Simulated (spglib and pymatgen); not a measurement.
# Sm: one structure

Sm: hexagonal, a = 3.6987 Å, b = 3.6987 Å, c = 5.7992 Å, α = 90.00°, β = 90.00°, γ = 120.00°.

### Question
Compute d for (2 -1 1) and (0 3 -2) and their interplanar angle.

### Answer
d(2 -1 1) = 1.762 Å, d(0 3 -2) = 1.002 Å, angle between normals 96.0°; both lie in the zone [-1 4 6].

### Question
Compute d for (-1 3 1) and (102) and their interplanar angle.

### Answer
d(-1 3 1) = 1.185 Å, d(102) = 2.150 Å, angle between normals 74.0°; both lie in the zone [2 1 -1].

### Question
Give the spacings of the planes (223) and (231) and the angle between them.

### Answer
d(223) = 0.834 Å, d(231) = 0.729 Å, angle between normals 19.4°; both lie in the zone [-7 4 2].

The structure is the DFT-relaxed one (GGA, GGA+U or r2SCAN) of Materials Project entry mp-68. Worked out with spglib and pymatgen to 0.01 Å.
